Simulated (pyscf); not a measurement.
Optimised with ωB97X-D3(BJ)/def2-SVP in PySCF. MP2 and CC: frozen core, UHF for open shells. ΔMP2 is the change of the MP2 total energy from the triple- to the quadruple-zeta basis.

What is the homolytic dissociation enthalpy (298 K, CCSD(T)/def2-TZVPP + ΔMP2(QZVPP)) of the Al–O bond of H₃C–O–AlH₂, to H₃C–O• + AlH₂•?

Al–O to H₃C–O• + AlH₂•: 116.8 kcal/mol. The radicals are drawn with the spin at the cut bond; how far it spreads was not checked. H₃C–O–AlH₂ lies 24.5 kcal/mol over its isomer H₃C–AlH–OH, and others may lie lower still (electronic energy, ωB97M-D3(BJ)). H₃C–O• lies 7.0 kcal/mol over its isomer •H₂C–OH, and others may lie lower still (electronic energy, ωB97M-D3(BJ)). The CCSD(T) − MP2 part came from the unnamed code, without density fitting, on the same reference.
